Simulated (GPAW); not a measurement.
A self-consistent single point of Na2S (Fm-3m, 3 atoms in the cell) with GPAW.

Computed with PBE, GPAW PAW datasets PBE (gpaw-data 1.0.1) (plane waves; GPAW 25.7.0).

The change in words: lattice scaled by 0.98. Reference geometry:
```yaml
crystal:
  lattice:
    - [0.00000, 3.33213, 3.33213]
    - [3.33213, 0.00000, 3.33213]
    - [3.33213, 3.33213, 0.00000]
  atoms:
    - { symbol: Na, position: [0.25000, 0.25000, 0.25000] }
    - { symbol: Na, position: [0.75000, 0.75000, 0.75000] }
    - { symbol: S, position: [0.00000, 0.00000, 0.00000] }
```

Reference input (self-consistent single point, DFT PBE, plane waves, GPAW PAW datasets PBE (gpaw-data 1.0.1)): mode = pw; ecut = 800 eV; xc = PBE; kpts = 6 6 6; mesh shift (steps) = 0 0 0; occupations.name = fermi-dirac; occupations.width = 0.02 eV; nbands = -6; convergence.forces = 0.001 eV/Å; convergence.bands = -4; symmetry.symmorphic = false; symmetry.tolerance = 0.0005. This run's input differs from it in these lines:

```diff
@@ -5,5 +5,5 @@
 atoms = Atoms(['Na', 'Na', 'S'],
-              cell=[[0.000000, 3.332130, 3.332130],
-                    [3.332130, 0.000000, 3.332130],
-                    [3.332130, 3.332130, 0.000000]],
+              cell=[[0.000000, 3.265487, 3.265487],
+                    [3.265487, 0.000000, 3.265487],
+                    [3.265487, 3.265487, 0.000000]],
               scaled_positions=[[0.250000, 0.250000, 0.250000],
```

Output, abridged:

```
     iter     time        total  log10-change:
                         energy   eigst   dens  force
iter:   1 --:--:--   -10.408425   +0.21
iter:   2 --:--:--   -10.314153   -0.87  -1.14
iter:   3 --:--:--   -10.000946   -1.80  -1.17
iter:   4 --:--:--    -9.994538   -2.39  -1.43
iter:   5 --:--:--    -9.999575c  -2.75  -1.62
iter:   6 --:--:--    -9.998973c  -4.10  -2.62
iter:   7 --:--:--    -9.998744c  -4.84  -2.74
iter:   8 --:--:--    -9.999077c  -4.49  -2.79
iter:   9 --:--:--    -9.999103c  -5.47  -3.52
iter:  10 --:--:--    -9.999051c  -5.74  -3.33
iter:  11 --:--:--    -9.999049c  -6.53  -3.91
iter:  12 --:--:--    -9.999049c  -7.75c -4.55c
iter:  13 --:--:--    -9.999049c  -8.06c -4.61c -16.76c
Converged after 13 iterations.

Dipole moment: (-0.000000, -0.000000, -0.000000) |e|*Ang

Energy contributions relative to reference atoms: (reference = -19694.840893)

Kinetic:        +12.635273
Potential:      -11.733336
External:        +0.000000
XC:             -10.950743
Entropy (-ST):   -0.000000
Local:           +0.049756
SIC:             +0.000000
--------------------------
Free energy:     -9.999049
Extrapolated:    -9.999049

Showing only first 2 kpts
 Kpt  Band  Eigenvalues  Occupancy
  0     8      0.29947    2.00000
  0     9      0.29947    2.00000
  0    10      2.81091    0.00000
  0    11      8.05003    0.00000

  1     8      0.17515    2.00000
  1     9      0.17515    2.00000
  1    10      3.79062    0.00000
  1    11      7.48894    0.00000

Fermi level: 0.73311

Gap: 2.511 eV
Transition (v -> c):
   [... lines left out ...]
No difference between direct/indirect transitions
Energy (eV): -9.999049

Forces in eV/Ang:
  0 Na    0.00000    0.00000    0.00000
  1 Na   -0.00000    0.00000   -0.00000
  2 S     0.00000    0.00000   -0.00000

Stress tensor:
    -0.002902     0.000000     0.000000
     0.000000    -0.002902    -0.000000
     0.000000    -0.000000    -0.002902
Stress (GPa, Voigt): [-0.4649 -0.4649 -0.4649 -0.      0.      0.    ]
```

The run converged in 13 iterations. GPAW prints stress with tension positive. Against the reference run the free energy falls by 3.3 meV/atom, the pressure goes from -1.15 to 0.46 GPa and the gap on the mesh goes from 2.316 to 2.511 eV.

The starting cell has typed, rounded lattice constants, without a prior relaxation at this level. Its lattice was rescaled by a random factor within 2.5 % of one. For this run, on top of that: lattice scaled by 0.98.
